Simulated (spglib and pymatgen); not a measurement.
Space group Pnma (No. 62); a = 7.6055 Å, b = 4.8321 Å, c = 9.0219 Å, α = 90.00°, β = 90.00°, γ = 90.00°

| atom | site | symmetry | x | y | z |
|---|---|---|---|---|---|
| Ca | 4c | .m. | 0.1543 | 0.2500 | 0.5751 |
| Ca | 4c | .m. | 0.0191 | 0.2500 | 0.1786 |
| Si | 4c | .m. | 0.2470 | 0.7500 | 0.3960 |

**Question.** Expand the sites to the full conventional cell.

**Answer.** 12 atoms, in fractional coordinates:

```tsv
atom	x	y	z
Ca	0.1543	0.2500	0.5751
Ca	0.3457	0.7500	0.0751
Ca	0.6543	0.2500	0.9249
Ca	0.8457	0.7500	0.4249
Ca	0.0191	0.2500	0.1786
Ca	0.4809	0.7500	0.6786
Ca	0.5191	0.2500	0.3214
Ca	0.9809	0.7500	0.8214
Si	0.2470	0.7500	0.3960
Si	0.2530	0.2500	0.8960
Si	0.7470	0.7500	0.1040
Si	0.7530	0.2500	0.6040
```

Structure: Materials Project mp-2517, relaxed with DFT. Worked out with spglib and pymatgen to 0.01 Å.
